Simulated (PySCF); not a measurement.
Gas-phase reaction: 4 HF + 2 CF₄ = 6 F₂ + C₂H₄

Energies from PySCF (xtb for GFN2), thermal terms from the rigid-rotor harmonic-oscillator model, ideal gas at 1 bar. 'Table' is the NASA 1993 thermochemical table (part measured, part estimated). † marks an energy on the PBE0/def2-TZVP geometry and frequencies; other levels use their own. CCSD(T) freezes the core. All species are closed-shell singlets. B3LYP is the form with VWN-RPA correlation. CCSD(T) isn't extrapolated to the basis-set limit.

Levels: a) BLYP/def2-TZVP†; b) B3LYP/def2-TZVP†; c) CCSD(T)/def2-TZVPP†; d) GFN2-xTB; e) PBE/def2-SVP.

Q: Order the levels by the distance of their ΔH°(298 K) from the table for this reaction, closest first.

A: c (-2 kJ), b (-92 kJ), e (-167 kJ), a (-266 kJ), d (-759 kJ)

The table gives 3009 kJ. The order holds for this reaction alone, and for the 1993 entries, some of which have been revised since.
